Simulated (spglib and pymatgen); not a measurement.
## LiNbZnO₄ in P4₃22

Space group P4₃22 (No. 95); a = b = 6.1719 Å, c = 8.5054 Å, α = β = γ = 90.00°

| atom | site | symmetry | x | y | z |
|---|---|---|---|---|---|
| Li | 4a | .2. | 0.0000 | 0.2194 | 0.0000 |
| Nb | 4b | .2. | 0.5000 | 0.7868 | 0.5000 |
| Zn | 4c | ..2 | 0.2591 | 0.2591 | 0.6250 |
| O | 8d | 1 | 0.2658 | 0.4826 | 0.0165 |
| O | 8d | 1 | 0.0166 | 0.2633 | 0.2532 |

Generate every atomic position in the conventional cell.

28 atoms, in fractional coordinates:

| atom | x | y | z |
|---|---|---|---|
| Li | 0.0000 | 0.2194 | 0.0000 |
| Li | 0.0000 | 0.7806 | 0.5000 |
| Li | 0.2194 | 0.0000 | 0.2500 |
| Li | 0.7806 | 0.0000 | 0.7500 |
| Nb | 0.2132 | 0.5000 | 0.2500 |
| Nb | 0.5000 | 0.2132 | 0.0000 |
| Nb | 0.5000 | 0.7868 | 0.5000 |
| Nb | 0.7868 | 0.5000 | 0.7500 |
| Zn | 0.2591 | 0.2591 | 0.6250 |
| Zn | 0.2591 | 0.7409 | 0.8750 |
| Zn | 0.7409 | 0.2591 | 0.3750 |
| Zn | 0.7409 | 0.7409 | 0.1250 |
| O | 0.2658 | 0.4826 | 0.0165 |
| O | 0.2658 | 0.5174 | 0.4835 |
| O | 0.4826 | 0.2658 | 0.2335 |
| O | 0.4826 | 0.7342 | 0.2665 |
| O | 0.5174 | 0.2658 | 0.7665 |
| O | 0.5174 | 0.7342 | 0.7335 |
| O | 0.7342 | 0.4826 | 0.9835 |
| O | 0.7342 | 0.5174 | 0.5165 |
| O | 0.0166 | 0.2633 | 0.2532 |
| O | 0.0166 | 0.7367 | 0.2468 |
| O | 0.2633 | 0.0166 | 0.9968 |
| O | 0.2633 | 0.9834 | 0.5032 |
| O | 0.7367 | 0.0166 | 0.0032 |
| O | 0.7367 | 0.9834 | 0.4968 |
| O | 0.9834 | 0.2633 | 0.7468 |
| O | 0.9834 | 0.7367 | 0.7532 |

Coordinates from mp-18037 of the Materials Project (computed, not measured). By spglib and pymatgen, symprec 0.01 Å.
